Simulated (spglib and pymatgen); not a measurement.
A powder of Gd3MnGaS7 is hexagonal.

Simulated powder pattern, Cu Kα, λ = 1.54184 Å (kinematic, ideal powder, no thermal factors, no anomalous dispersion; the 18 strongest lines at most, above 1 %, up to 2θ = 90°):

| 2θ (°) | I/Imax (%) |
|---|---|
| 17.91 | 24 |
| 20.87 | 15 |
| 23.26 | 29 |
| 25.54 | 100 |
| 27.73 | 31 |
| 29.34 | 18 |
| 34.66 | 18 |
| 34.88 | 30 |
| 36.28 | 40 |
| 36.57 | 34 |
| 38.12 | 19 |
| 40.81 | 30 |
| 41.00 | 30 |
| 48.82 | 14 |
| 48.98 | 14 |
| 49.78 | 21 |
| 51.43 | 24 |
| 74.77 | 12 |

Question: Assign Miller indices and find the cell.

Answer: Centring P, a = b = 9.830 Å, c = 6.088 Å, α = β = 90.00°, γ = 120.00°. Lines: 17.91° (1 0 -1 1), 20.87° (2 0 -2 0), 23.26° (1 1 -2 1), 25.54° (2 0 -2 1), 27.73° (1 2 -3 0)+(2 1 -3 0), 29.34° (0002), 34.66° (1 1 -2 2), 34.88° (3 0 -3 1), 36.28° (2 0 -2 2), 36.57° (2 2 -4 0), 38.12° (1 3 -4 0)+(3 1 -4 0), 40.81° (1 2 -3 2)+(2 1 -3 2), 41.00° (3 1 -4 1)+(1 3 -4 1), 48.82° (3 1 -4 2)+(1 3 -4 2), 48.98° (3 2 -5 1)+(2 3 -5 1), 49.78° (2 0 -2 3), 51.43° (1 4 -5 1)+(4 1 -5 1), 74.77° (6 1 -7 1)+(1 6 -7 1). The structure behind the pattern has space group P6₃ (No. 173); the lines alone need not fix it.

Coordinates from mp-1191699 of the Materials Project (computed, not measured). By spglib and pymatgen, symprec 0.01 Å.
